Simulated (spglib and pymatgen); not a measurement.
Space group Pma2 (No. 28); a = 9.2386 Å, b = 4.5705 Å, c = 9.2392 Å, α = 90.00°, β = 90.00°, γ = 90.00°

```tsv
atom	site	symmetry	x	y	z
La	2c	m..	0.2500	0.0249	0.2739
La	2b	..2	0.5000	0.5000	0.7268
Te	2a	..2	0.0000	0.0000	0.9985
Te	2c	m..	0.2500	0.5607	0.0002
Te	2c	m..	0.2500	0.0050	0.6332
Te	2b	..2	0.5000	0.5000	0.3669
```

In the conventional cell, repeated periodically, the Te atom at (0.2500, 0.5607, 0.0002) of the first cell is removed; no atom relaxes.

Task: What space group results, and how do the sites split?

Result: Monoclinic, point group m (order 2, from 4), Pearson symbol mP11. Sites in one of the equivalent settings:

Space group Pm (No. 6); a = 4.5705 Å, b = 9.2386 Å, c = 9.2392 Å, α = β = γ = 90.00°

| atom | site | symmetry | x | y | z |
|---|---|---|---|---|---|
| La | 1a | m | 0.0249 | 0.0000 | 0.7261 |
| La | 1b | m | 0.9751 | 0.5000 | 0.7261 |
| La | 2c | 1 | 0.5000 | 0.2500 | 0.2732 |
| Te | 2c | 1 | 0.0000 | 0.2500 | 0.0015 |
| Te | 1a | m | 0.5607 | 0.0000 | 0.9998 |
| Te | 1a | m | 0.0050 | 0.0000 | 0.3668 |
| Te | 1b | m | 0.9950 | 0.5000 | 0.3668 |
| Te | 2c | 1 | 0.5000 | 0.2500 | 0.6331 |

Structure: Materials Project mp-1205384, relaxed with DFT. By spglib and pymatgen, symprec 0.01 Å.
